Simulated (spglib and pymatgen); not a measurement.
```yaml
crystal:
  lattice:
    - [6.59199, -2.64208, 0.00000]
    - [6.59199, 2.64208, 0.00000]
    - [-1.06798, 0.00000, 7.95729]
  atoms:
    - { symbol: P, position: [0.73197, 0.48669, 0.76768] }
    - { symbol: P, position: [0.26803, 0.51331, 0.23232] }
    - { symbol: P, position: [0.51331, 0.26803, 0.73232] }
    - { symbol: P, position: [0.48669, 0.73197, 0.26768] }
    - { symbol: Pd, position: [0.00000, 0.50000, 0.50000] }
    - { symbol: Pd, position: [0.50000, 0.00000, 0.00000] }
    - { symbol: Pd, position: [0.00000, 0.00000, 0.00000] }
    - { symbol: Pd, position: [0.00000, 0.00000, 0.50000] }
    - { symbol: O, position: [0.48511, 0.51489, 0.75000] }
    - { symbol: O, position: [0.51489, 0.48511, 0.25000] }
    - { symbol: O, position: [0.61151, 0.76843, 0.78751] }
    - { symbol: O, position: [0.38849, 0.23157, 0.21249] }
    - { symbol: O, position: [0.23157, 0.38849, 0.71249] }
    - { symbol: O, position: [0.76843, 0.61151, 0.28751] }
    - { symbol: O, position: [0.30143, 0.92389, 0.40907] }
    - { symbol: O, position: [0.69857, 0.07611, 0.59093] }
    - { symbol: O, position: [0.07611, 0.69857, 0.09093] }
    - { symbol: O, position: [0.92389, 0.30143, 0.90907] }
    - { symbol: O, position: [0.14138, 0.63568, 0.40880] }
    - { symbol: O, position: [0.85862, 0.36432, 0.59120] }
    - { symbol: O, position: [0.36432, 0.85862, 0.09120] }
    - { symbol: O, position: [0.63568, 0.14138, 0.90880] }
```

Compute the reciprocal basis b1, b2, b3 (a_i·b_j = 2π δ_ij).

rows in 1/Å:
```
 0.4766  -1.1891   0.0640
 0.4766   1.1891   0.0640
 0.0000   0.0000   0.7896
```

Zone volume 0.8949 Å⁻³.

Reduce the Γ-centred 7×7×4 Monkhorst–Pack mesh by symmetry and time reversal: how many points are left?

60 of 196.

The structure is the DFT-relaxed one (GGA, GGA+U or r2SCAN) of Materials Project entry mp-554320. (spglib and pymatgen; tolerance 0.01 Å.)
